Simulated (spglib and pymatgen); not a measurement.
A powder of CuS is cubic.

Simulated powder pattern, Cu Kα, λ = 1.54184 Å (kinematic, ideal powder, no thermal factors, no anomalous dispersion; the 18 strongest lines at most, above 1 %, up to 2θ = 90°):

| 2θ (°) | I/Imax (%) |
|---|---|
| 29.99 | 100 |
| 34.77 | 11 |
| 49.99 | 59 |
| 59.41 | 38 |
| 62.33 | 2.6 |
| 73.40 | 8.6 |
| 81.27 | 14 |
| 83.85 | 2.8 |

What lattice and cell parameters give these lines?

With 1/d² = (h² + k² + l²)/a², the values of sin²θ stand in the ratios 3 : 4 : 8 : 11 : 12 : 16 : 19 : 20. Centring F, a = b = c = 5.160 Å, α = β = γ = 90.00°. Lines: 29.99° (111), 34.77° (200), 49.99° (220), 59.41° (311), 62.33° (222), 73.40° (400), 81.27° (331), 83.85° (420). The structure behind the pattern has space group F-43m (No. 216); the lines alone need not fix it.

Coordinates from mp-760381 of the Materials Project (computed, not measured). (spglib and pymatgen; tolerance 0.01 Å.)
